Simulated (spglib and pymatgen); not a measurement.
## Pr(P$_{3}$Ru)$_{4}$: one structure

The cell below is in an arbitrary setting: basis, origin, orientation and order of atoms are not standard.

```yaml
crystal:
  lattice:
    - [-3.42878, 4.25179, 5.94349]
    - [-3.92659, 10.66584, 1.06789]
    - [-1.68208, -6.55168, -1.76508]
  atoms:
    - { symbol: P, position: [0.40996, 0.65310, 0.21933] }
    - { symbol: P, position: [0.12672, 0.65310, 0.21933] }
    - { symbol: P, position: [0.55336, 0.15488, 0.50613] }
    - { symbol: P, position: [0.62494, 0.58152, 0.78937] }
    - { symbol: P, position: [0.91174, 0.29472, 0.78937] }
    - { symbol: P, position: [0.26656, 0.15488, 0.50613] }
    - { symbol: P, position: [0.27012, 0.43812, 0.50613] }
    - { symbol: P, position: [0.91174, 0.01148, 0.22289] }
    - { symbol: P, position: [0.40996, 0.93990, 0.79293] }
    - { symbol: P, position: [0.98332, 0.43812, 0.50613] }
    - { symbol: P, position: [0.12672, 0.93990, 0.79293] }
    - { symbol: P, position: [0.62494, 0.29828, 0.22289] }
    - { symbol: Pr, position: [0.76834, 0.79650, 0.50613] }
    - { symbol: Ru, position: [0.76834, 0.79650, 0.00613] }
    - { symbol: Ru, position: [0.26834, 0.29650, 0.00613] }
    - { symbol: Ru, position: [0.76834, 0.29650, 0.00613] }
    - { symbol: Ru, position: [0.26834, 0.79650, 0.00613] }
```

Find the space group, the conventional cell and the occupied Wyckoff positions.

Cubic, point group m-3, Pearson symbol cI34; the primitive cell holds 17 atoms. Sites, in one of the equivalent choices of origin:

Space group Im-3 (No. 204); a = 8.072 Å, b = 8.072 Å, c = 8.072 Å, α = 90.00°, β = 90.00°, γ = 90.00°

| atom | site | symmetry | x | y | z |
|---|---|---|---|---|---|
| Pr | 2a | m-3. | 0.0000 | 0.0000 | 0.0000 |
| P | 24g | m.. | 0.0000 | 0.3584 | 0.1434 |
| Ru | 8c | .-3. | 0.2500 | 0.2500 | 0.2500 |

Structure: Materials Project mp-4341, relaxed with DFT. (spglib and pymatgen; tolerance 0.01 Å.)
